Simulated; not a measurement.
We look at the energy of configuration A over configuration B. The value is E(A) − E(B).

Cell A: a stack of composition Sc2CO2 on the in-plane vectors of Sc (hcp, P6₃/mmc) (0001), but not a cut of that crystal, 5 atoms, hexagonal cell of 3.32 Å (9.5 Å²), symmetry P3m1, 4.0 Å thick under 16 Å of vacuum, so it may be strained; planes from bottom to top: O | Sc | C | Sc | O, its two faces unlike (dipole correction applied); foreign atoms: C bound to 6 Sc at 2.16–2.48 Å; two times O bound to 3 Sc at 2.04 Å; a model cell; spin state with PBE: run without spin, k-point mesh 16×16×1.
```xyz
5
Lattice="3.3177 0.0000 0.0000 -1.6589 2.8733 0.0000 0.0000 0.0000 20.1171" Properties=species:S:1:pos:R:3 pbc="T T T"
Sc     0.0000     1.9155    11.4053
Sc     1.6589     0.9578     8.8279
C      0.0000     0.0000     9.8320
O      1.6589     0.9578    12.0989
O      0.0000     0.0000     8.1287
```

Cell B: a stack of composition Sc2CO2 on the in-plane vectors of Sc (hcp, P6₃/mmc) (0001), but not a cut of that crystal, 5 atoms, hexagonal cell of 3.32 Å (9.5 Å²), symmetry P-3m1, 4.7 Å thick under 15 Å of vacuum, so it may be strained; planes from bottom to top: O | Sc | C | Sc | O; foreign atoms: C bound to 6 Sc at 2.52 Å; two times O bound to 3 Sc at 2.04 Å; a model cell; partly filled levels (a metallic host or states in the gap) with PBE; spin state with PBE: run without spin, k-point mesh 16×16×1.
```
CELL_PARAMETERS angstrom
      3.31775     0.00000     0.00000
     -1.65887     2.87325     0.00000
      0.00000     0.00000    20.11710
ATOMIC_POSITIONS crystal
  Sc 0.33333 0.66667 0.58140
  Sc 0.66667 0.33333 0.41860
  C  0.00000 0.00000 0.50000
  O  0.66667 0.33333 0.61642
  O  0.33333 0.66667 0.38358
```

Computed with an electronic-structure code (plane waves, PAW), the program's default PAW set, cutoff 420 eV, 500 eV for r2SCAN. The structures are at rest with PBE, within the held lattices; other levels are single points on them. Neutral cells; Fermi-Dirac smearing of at most 0.10 eV in the solids, energies taken to zero width. The lattices are those relaxed with PBE or held as stated, so at other levels the solids can be strained, which adds to the spread. A dispersion term (D3(BJ), or D4 for r2SCAN) was computed beside these levels and is taken off wherever the name lacks it. Static lattices, no vibrational contributions. The structures are the rest points that the relaxations reached, not proven lowest. Values are for these cell sizes. Cell A has symmetry P3m1 and got no random move, so less symmetric positions, which may lie lower, weren't tried. Cell B has symmetry P-3m1 and got no random move, so less symmetric positions, which may lie lower, weren't tried.

Task: What is the computed value (PBE)?

Result: -0.53 eV for A less B, so A lies lower.

Task: How does the value move with the functional?

Result: 
```tsv
Functional	value (eV)	less PBE
r2SCAN	-0.67	-0.14
```

The levels span 0.14 eV, from r2SCAN (-0.67) to PBE (-0.53).

The program is a code for electronic structure.
